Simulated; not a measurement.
# Bethe-Salpeter calculation for TaAgO3 (R3c)

How strongly are electron and hole bound in TaAgO3 (R3c), and what does that do to ε₂?

Method: G0W0 and the Bethe-Salpeter equation on LDA, plane waves, PAW.

In doubt: one-shot GW on d or f shells is unsure, so the values of those runs are not to be relied on.

## (1) The starting structure

The structure is trigonal, space group R3c (No. 161). Conventional cell: a = 5.528 Å, b = 5.528 Å, c = 13.716 Å, α = 90.00°, β = 90.00°, γ = 120.00°. Ta has 6 O at 1.96 to 2.03 Å nearest. Nearest to Ag lie 6 O at 2.40 to 2.78 Å. Nearest to O lie 2 Ta at 1.96 to 2.03 Å and 2 Ag at 2.40 to 2.78 Å. Farther neighbours and most contacts between anions are not listed.

Geometry: measured cell, ions relaxed with LDA. The runs that relaxed it are not among those shown. Spin-orbit coupling is left out unless a step names it.

## (2) The shift of the conduction bands

G0W0 replaces the xc potential by the self-energy, built once from these orbitals. Only a window of levels is corrected, while the sums run over the empty bands that the input names. This step takes PAW set soft_1 files.

This step: G0W0 on LDA, plane waves, PAW; PAW set soft_1.

Input file input.yaml:

```yaml
crystal:
  lattice:
    - [2.76405, 1.5958250116, 4.5719666667]
    - [-2.76405, 1.5958250116, 4.5719666667]
    - [0.0, -3.1916500231, 4.5719666667]
  atoms:
    - { symbol: Ta, position: [-0.0026386703, -0.0026386703, -0.0026386703] }
    - { symbol: Ta, position: [0.4973613297, 0.4973613297, 0.4973613297] }
    - { symbol: Ag, position: [0.2490011846, 0.2490011846, 0.2490011846] }
    - { symbol: Ag, position: [0.7490011846, 0.7490011846, 0.7490011846] }
    - { symbol: O, position: [0.8177770222, 0.6856263343, 0.2524341291] }
    - { symbol: O, position: [0.2524341291, 0.8177770222, 0.6856263343] }
    - { symbol: O, position: [0.6856263343, 0.2524341291, 0.8177770222] }
    - { symbol: O, position: [0.7524341291, 0.1856263343, 0.3177770222] }
    - { symbol: O, position: [0.1856263343, 0.3177770222, 0.7524341291] }
    - { symbol: O, position: [0.3177770222, 0.7524341291, 0.1856263343] }
kpoints:
  mp_grid: { grid: [4, 4, 4] }
hamiltonian:
  xc: lda
  pseudopotentials: { kind: paw, paw: { folder: soft_1 }, xc_functional: pbe }
scf:
  occupations: { method: fixed }
gw:
  n_empty_bands: 556
  ecut_chi: 160.0
  qp_bands: [v3, c3]
  qp_kpoints: band_edges
  screening: { model: contour_deformation }
```

Run with:

```console
$ dft run input.yaml --threads 24 --pin off --max-ram 110592MiB --backend cuda --events-out ev --progress --plain --runs-dir out --devices 1 --max-vram 157GiB
```

Numbers of over 12 decimals in the logs are rounded to 6 here.

The log of the run:

```text
GPUs: using 1 of 1 available (devices: 1).
Engine: dft, aarch64-unknown-linux-gnu
Pseudopotentials: kind: paw
Pseudopotential: Ta, paw, valence charge 13, recommended cutoff 420 eV (normal), soft_1/Ta.paw
Pseudopotential: Ag, paw, valence charge 19, recommended cutoff 420 eV (normal), soft_1/Ag.paw
Pseudopotential: O, paw, valence charge 6, recommended cutoff 420 eV (normal), soft_1/O.paw
Functional definition: SPW92
  exchange = slater_x
  correlation = pw_c
[...]
Crystal: 10 atoms, lattice volume = 121.000 Å³
Basis set: ecut = 420 eV, 2361 PW (Γ)
Bands: 60, of which v1, the nominal top of the filled ones, is band 50 counted from 1 (49 counted from 0)
Symmetry: 6 space group operations
Space group: R3c (ITA 161), of the structure as read, at distance tolerance 4.9e-5 Å
k-points: 13 of 64 (time reversal used)
Non-local potential: Ta, projectors of the file, l = 0: 3, l = 1: 2, l = 2: 2, l = 3: 1
Non-local potential: Ag, projectors of the file, l = 0: 3, l = 1: 2, l = 2: 2, l = 3: 1
Non-local potential: O, projectors of the file, l = 0: 2, l = 1: 2, l = 2: 1
PAW form: soft (Blöchl's): semilocal exchange-correlation on the pseudo side does not see the compensation charge
PAW frozen core: Ta, regenerated for the run's functional, and the local potential with it (the file was generated under x = pbe(κ = 0.804, μ = 0.219515), c = pbe(β = 0.066725))
PAW frozen core: Ag, regenerated for the run's functional, and the local potential with it (the file was generated under x = pbe(κ = 0.804, μ = 0.219515), c = pbe(β = 0.066725))
[...]
SCF iter   5: F=—  HF=-37619.610667 eV  |F-HF|=—  |Δ(HF+E_count)|=   2.26e-4  Δρ=3.53e-4  dr2=1.32e-4  ethr=1.02e-6  ⟨swp⟩=2.9  Hψ=1429  notcnv=0  defer=91
SCF iter   6: F=—  HF=-37619.610661 eV  |F-HF|=—  |Δ(HF+E_count)|=   6.41e-6  Δρ=2.37e-4  dr2=5.80e-5  ethr=1.32e-7  ⟨swp⟩=2.0  Hψ=1193  notcnv=0  defer=31
SCF iter   7: F=—  HF=-37619.610650 eV  |F-HF|=—  |Δ(HF+E_count)|=   1.07e-5  Δρ=4.84e-5  dr2=2.46e-6  ethr=5.80e-8  ⟨swp⟩=2.1  Hψ=1123  notcnv=0  defer=29
SCF iter   8: F=-37619.610650 eV  HF=-37619.610650 eV  |F-HF|=2.14e-8  |Δ(HF+E_count)|=   1.91e-7  Δρ=8.34e-6  dr2=7.77e-8  ethr=1.00e-10  ⟨swp⟩=8.4  Hψ=2788  notcnv=0
SCF 1 converged in 8 iterations: F = -37619.610650 eV  dr2 = 7.77e-8
[...]
NSCF: frozen V_eff on 13 k-points
[...]
SCF converged after 8 iterations
[...]
3    51     13.1580   -13.8107    -4.7451   -19.4818  0.7866    14.0974    14.0839  root
     3    52     14.2888   -14.6966    -4.7333   -20.3616  0.7683    15.2382    15.2205  root
     3    53     14.3924   -14.1900    -4.6686   -19.7758  0.7683    15.3268    15.3096  root
     4    48     10.8764   -31.7105     4.8535   -26.2597  0.7323    10.2704    10.2792  root
     4    49     10.9306   -31.3223     4.7935   -25.9567  0.7330    10.3506    10.3585  root
     4    50     11.0943   -32.0912     4.8486   -26.6392  0.7359    10.4826    10.4909  root
     4    51     13.7306   -13.8788    -4.8020   -19.6250  0.7774    14.6908    14.6748  root
     4    52     14.7774   -13.9895    -5.0167   -19.9624  0.7629    15.7547    15.7336  root
[...]
12    50     10.9163   -31.6078     4.8874   -26.1419  0.7327    10.3300    10.3378  root
    12    51     14.4893   -11.9651    -5.2025   -18.0749  0.7796    15.4140    15.3965  root
    12    52     14.4893   -11.9651    -5.2025   -18.0749  0.7796    15.4140    15.3965  root
    12    53     15.2872   -15.0205    -5.2972   -21.2973  0.7429    16.2953    16.2669  root
```

Wall time 20 s (1 × NVIDIA GB200 with 24 threads of Arm Neoverse V2, shared host); peak memory 2.5 GiB; 54 s of CPU time.

This step gave:

```yaml
bands_summed: 606
rpa_eps_infinity_on_this_mesh_eigenvalues: 6.791, 6.918, 6.918
plane_waves_in_the_screening_matrix: 537
q_points_in_the_mesh: 64
g0w0_gap_on_the_mesh: 3.368 eV
k_of_the_valence_top: 0, 0, 0
k_of_the_conduction_bottom: 0, -0.5, -0.5
starting_gap_on_the_mesh: 1.865 eV
z_at_the_valence_top: 0.7285
z_at_the_conduction_bottom: 0.7884
least_direct_g0w0_gap_on_the_computed_points: 3.395 eV
```

The gap on the mesh goes from 1.86 eV to 3.37 eV, a correction of +1.50 eV, though a band edge has moved to another state.

The least gap on the mesh changes by +1.504 eV and the levels at the start's least direct gap part by 1.554 eV; the latter is taken as a rigid shift (scissors) of the empty bands in the next step. The least direct G0W0 gap computed here is 3.395 eV, against 3.500 eV with the rigid shift.

## (3) The Bethe-Salpeter equation

Light makes an electron and a hole together. The Bethe-Salpeter equation adds their screened attraction and their exchange, in a window of bands around the gap. The screening is rebuilt for this mesh, statically, with 196 empty bands and 150 eV, which need not match the G0W0 run that gave the shift.

This step: Bethe-Salpeter equation with static RPA screening on LDA, plane waves, PAW; PAW set soft_1.

Edit input.yaml of step 2 so:

```diff
@@ -24,6 +24,14 @@
 gw:
-  n_empty_bands: 556
-  ecut_chi: 160.0
-  qp_bands: [v3, c3]
-  qp_kpoints: band_edges
-  screening: { model: contour_deformation }
+  n_empty_bands: 196
+  ecut_chi: 150
+  qp_bands: [v1, c1]
+  qp_kpoints: []
+  bse:
+    transition_bands: [v20, c7]
+    qp_source: scissors
+    spin: both
+    broadening: 0.15
+    e_max: 10
+    de: 0.1
+    n_excitons: 12
+    scissors: 1.554
```

The log of the run:

```text
GPUs: using 1 of 1 available (devices: 1).
[...]
device memory: the entry about to start is reckoned to put 11.2 GiB on a device that reports 182.5 GiB free (of which the cap on the GPU budget leaves the run 157.0 GiB)
GPU FFT provider: cuFFT
GPU libraries: cuBLAS 13.8.1, cuFFT 12.4.0, cuSOLVER 12.3.2
GPU matrix products: emulated (plane waves: as basis.precision tells), large ones in fixed point in workspaces of 1.00 GiB
Crystal: 10 atoms, lattice volume = 121.000 Å³
Basis set: ecut = 420 eV, 2361 PW (Γ)
Bands: 60, of which v1, the nominal top of the filled ones, is band 50 counted from 1 (49 counted from 0)
[... 1 set-up line left out ...]
[...]
k-points: 13 of 64 (time reversal used)
[...]
GPU buffer pool allocated for 64000 grid points (all kernels)
GPU transforms: local potential and band sums: pruned to the plane-wave sphere, on 40×40×40
[...]
SCF iter   1: F=—  HF=-37620.494874 eV  |F-HF|=—  |Δ(HF+E_count)|=         —  Δρ=6.34e-2  dr2=3.83e0  ethr=3.10e-3  ⟨swp⟩=4.0  Hψ=2259  notcnv=0  defer=44
[...]
SCF iter   8: F=-37619.610650 eV  HF=-37619.610650 eV  |F-HF|=2.14e-8  |Δ(HF+E_count)|=   1.91e-7  Δρ=8.34e-6  dr2=7.77e-8  ethr=1.00e-10  ⟨swp⟩=8.4  Hψ=2788  notcnv=0
SCF 1 converged in 8 iterations: F = -37619.610650 eV  dr2 = 7.77e-8
[...]
NSCF: frozen V_eff on 13 k-points
the band table was solved once the SCF had ended and its energy, with any forces and stress, was formed, with the checks that follow a solve (2761 applications of the Hamiltonian). They found nothing against the state; the energy, forces and stress were not computed again (output.eigenvalues in the input reference)
[...]
G₀W₀ screening: q 1/13
[... further progress lines ...]
BSE kernel: spin channel 1/2
BSE solve: spin channel 1/2
BSE kernel: spin channel 2/2
BSE solve: spin channel 2/2
[...]
SCF converged after 8 iterations
Free energy (F): -37619.610650 eV
[...]
Internal energy: -37619.610650 eV  (E = F + TS)
E sigma→0 (E₀):  -37619.610650 eV
Fermi energy:    11.186308 eV
[...]
--- Band table (eV; the first three rows and the last of 13) ---
  k-point 0: bands = [... 46 lower, 10.4651, 10.5453, 11.0538, 11.0538, 13.1837, 13.2589, 13.2589, 13.4985, ... 6 higher]
  k-point 1: bands = [... 46 lower, 10.5247, 10.8601, 10.9510, 11.1106, 13.6149, 13.7721, 13.9097, 14.6207, ... 6 higher]
  k-point 2: bands = [... 46 lower, 10.8689, 10.8689, 11.1308, 11.1308, 14.5478, 14.5478, 15.0461, 15.0461, ... 6 higher]
  k-point 12: bands = [... 46 lower, 10.9163, 10.9163, 10.9163, 10.9163, 14.4893, 14.4893, 15.2872, 15.2872, ... 6 higher]
--- G₀W₀: static screening alone, 64 q-points, 196 empty bands' worth ---
  eigenvalues of the whole cell's RPA ε∞ on this k-mesh (on a slab, of 1 + 4πα/V) = 6.7860, 6.9123, 6.9123; static W/v taken at q = 0 is 0.145556
  bands read: the sum over 246 bands ends inside a degenerate multiplet in 1 slot, whose members it reads at an even weight; the widest, k=0: bands 246 to 247 (counted from 1) at 1/2 each
  no quasiparticle row is asked (gw.qp_kpoints: []): no self-energy is formed
--- BSE, the full Hamiltonian: transition bands 31..57 (1-based), QP source scissors Δ = 1.5540 eV, η = 0.1500 eV ---
  direct gap over the transition bands E_g = 3.4999 eV
  independent-particle ε₂ (isotropic): the first peak in photon energy that reaches 0.5 of the largest value on the photon grid stands at 4.2000 eV
  singlet: D = 9190 transitions (at most N_k N_v N_c = 64·22·8), matrices of 225.22 MB by symmetry, their asymmetry as assembled 2.66e-13
    solver: dense (9190 poles)
    ε₂ (isotropic): the first peak in photon energy that reaches 0.5 of the largest value on the photon grid stands at 3.9000 eV
    lowest excitons Ω (binding E_g − Ω): Ω1 = 3.2254 eV (0.2745 eV) Ω2 = 3.2254 eV (0.2745 eV) Ω3 = 3.2278 eV (0.2721 eV)
  triplet (exchange-off; dark — its exciton energies are the physical product): D = 9190 transitions (at most N_k N_v N_c = 64·22·8), matrices of 225.22 MB by symmetry, their asymmetry as assembled 2.67e-13
    solver: dense (9190 poles)
[...]
```

Wall time 5.4 s (1 × NVIDIA GB200 with 24 threads); peak memory 2.9 GiB; 32 s of CPU time.

bse_excitons_triplet.tsv:

```text
# bse excitons: channel = triplet (dark — its exciton energies are the physical product), n_excitons = 12 (ranked ascending in energy_ev)
# transition_bands = [31, 57] (1-based inclusive; [v20, c7]), kernel dimension D = 9190 (at most N_k N_v N_c = 64 x 22 x 8), memory of the matrices that symmetry leaves = 225218064 bytes
# qp_source = scissors, shift_ev = 1.554000
# broadening_ev = 0.150000
# hamiltonian = full (excitation and de-excitation coupled)
# exchange_cutoff = none
# solver = dense
# direct_gap_ev = 3.499912
# matrix_asymmetry = 2.668289e-13
# rank	energy_ev	weight_ang2	binding_ev
1	3.218814	3.043645e0	0.281097
2	3.221955	9.915633e-1	0.277956
3	3.221955	9.915633e-1	0.277956
4	3.237343	3.969196e-1	0.262569
5	3.237343	3.969196e-1	0.262569
6	3.240007	0.000000e0	0.259905
7	3.328059	1.970174e-2	0.171852
8	3.328059	1.970174e-2	0.171852
9	3.347712	1.169701e-1	0.152199
10	3.351533	1.153619e-1	0.148378
11	3.351533	1.153619e-1	0.148378
12	3.357180	0.000000e0	0.142731
```

This step gave:

- RPA ε∞ on this mesh (eigenvalues): 6.786, 6.912, 6.912
- lowest singlet exciton: 3.225 eV
- binding of the lowest state below the direct gap: 0.2745 eV
- first strong exciton (over a fiftieth of the strongest listed): 3.225 eV
- direct gap of the transition levels: 3.500 eV
- transitions in the window: 9190
- lowest triplet exciton: 3.219 eV
- triplet binding: 0.2811 eV

The binding is 0.91 times the screened Coulomb term of one mesh cell (0.30 eV), so it is not shown settled.

The lowest singlet stands at 3.225 eV, 0.275 eV under the least direct gap on its mesh.

Singlet. Lines of the exciton spectrum (strongest = 100):

```csv
position (eV),lines merged,label,"weight, relative"
3.225,2,binding 0.275 eV,59
3.228,1,binding 0.272 eV,100
3.239,2,binding 0.260 eV,33
3.241,1,binding 0.259 eV,0.0
3.342,2,binding 0.158 eV,2.7
3.352,1,binding 0.148 eV,4.2
3.359,2,binding 0.141 eV,7.7
3.362,1,binding 0.138 eV,0.0
```

Labels count from the least direct gap. A state built on deeper or higher bands can be bound though it lies near or above that gap.

The ε₂ has structure finer than the step of the table below, so its rows give means over 0.5 eV, whole bins alone (the curve runs from 0 to 10 eV). Peaks (eV: height): BSE xx=yy 4.90: 7.33; BSE zz 3.90: 6.60, 4.90: 8.47, 6.80: 5.14; no interaction, no local fields xx=yy 6.40: 6.98, 7.90: 5.75; no interaction, no local fields zz 4.20: 4.86, 5.30: 7.31.

Lorentzian half-width 0.15 eV; transition window only. Limits: finite bands, cutoff and mesh; d shell near the gap, gap tends to lie low; no spin-orbit coupling; exciton not shown settled in the k mesh. ε₂ against photon energy; means over each step:

```csv
photon energy (eV),BSE xx=yy,BSE zz,"no interaction, no local fields xx=yy","no interaction, no local fields zz"
0.5,0.0208,0.0209,0.0138,0.0140
1.0,0.0451,0.0457,0.0294,0.0300
1.5,0.0786,0.0807,0.0491,0.0507
2.0,0.134,0.142,0.0779,0.0819
2.5,0.262,0.298,0.129,0.141
3.0,1.00,1.40,0.271,0.336
3.5,2.46,2.87,1.01,1.35
4.0,5.78,5.11,2.12,2.77
4.5,6.03,5.49,4.17,3.67
5.0,6.75,7.15,4.75,4.78
5.5,6.53,5.01,6.20,6.09
6.0,5.44,4.81,6.69,5.27
6.5,4.27,4.49,6.34,5.18
7.0,4.57,4.70,4.64,4.82
7.5,3.95,3.39,4.81,4.88
8.0,2.25,2.05,5.28,4.76
8.5,1.49,1.20,3.13,3.04
9.0,0.938,0.668,2.18,1.71
9.5,0.481,0.349,1.06,0.834
```

## (4) What came out

| Property | Result |
| --- | --- |
| direct gap of the transition levels | 3.500 eV |
| lowest singlet exciton | 3.225 eV (not shown settled in the k mesh) |
| binding of the lowest state below the direct gap | 0.275 eV (not shown settled in the k mesh) |
| first strong exciton (over a fiftieth of the strongest listed) | 3.225 eV (not shown settled in the k mesh) |
| lowest triplet exciton | 3.219 eV (not shown settled in the k mesh) |
| BSE settings | 4×4×4 mesh, bands v20 to c7, scissors 1.554 eV, screening to 150 eV, broadening 0.15 eV |
| known limits | not at the basis limit; d shell near the gap, gap tends to lie low; no spin-orbit coupling |

**Reading.** The lowest singlet lies at 3.225 eV, 0.275 eV below the direct gap of 3.500 eV and is bright. The lowest triplet lies 7 meV below the lowest singlet; electron-hole exchange lifts the singlet. Averaged over the axes and within the window, the tallest peak of ε₂ lies at 5.3 eV without the electron-hole interaction and at 4.9 eV with it (not always the same feature), and its height goes from 6.5 to 7.7; the share of the area under ε₂ that lies below the direct gap goes from 2 % (broadening alone) to 5 %. One cell of this mesh carries a screened Coulomb term of about 0.30 eV (Madelung constant of a cube times e² over ε∞ and the supercell's size, a rough estimate for this lattice), and the binding is 0.91 times that, so much of it may be the mesh's own, and it is not shown settled. A rigid shift treats all transitions alike. In the G0W0 table the openings from the upper filled bands to the empty bands at the same k run from +1.26 to +1.66 eV (median +1.52), where the shift is +1.55 eV, so peaks stand off by such differences. G0W0 puts its least direct gap at 3.395 eV, under the shifted one, so the order, energy and brightness of the lowest states come from the shift. Screening is static and electronic alone, with no phonons, and the spectrum holds only transitions inside the band window. A d shell, filled or nearly so, lies near the gap. One-shot GW converges very slowly in bands there, not always from below, and on a semilocal start the gap tends to come out low; starts rich in exact exchange can overshoot instead. The many-body steps are scalar-relativistic: spin-orbit coupling is not in them.

[Paths, hosts, dates, memory and timing lines, banners, echoed tables and standing remarks are left out of the program output.]

[Logs are printed without paths, hosts, clocks, repeated set-up lines and the standing remarks that a program may print on its own settings, such as how far it seeks lower states.]

[Runs of the session that timed out or met a known fault of the program may be left out.]

[Cells called generated may have been cut or substituted from an entry of the Crystallography Open Database or the Materials Project.]

[Hosts, paths, dates, database ids (printed as entryN), source tags and the programs' standing remarks are cut or masked in the printed files.]
